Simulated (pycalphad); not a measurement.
Source of the numbers: pycalphad with the COST 507 light-alloy database (1999); pressure 1 atm. The database dates from 1999; later assessments differ in places, in temperatures and in the compounds included. Amounts are mole fractions of atoms.

Alloy Cu-4.15Mg (at.%). At 1027 °C the liquid holds 4.54 and the fcc solid 0.47 at.% Mg; the final invariant liquid holds 20.9 at.%.

Task: Use the Scheil equation x_L = x₀ f_L^(k−1) with a constant partition coefficient to estimate the liquid left at the invariant point, and compare with a stepwise Scheil-Gulliver run on the full database.

Result: k = 0.10, so f_L = (20.9/4.15)^(1/(k − 1)) ≈ 0.16. The stepwise run (steps of 2 K), in which k changes along the path, leaves 0.14 at 725 °C.
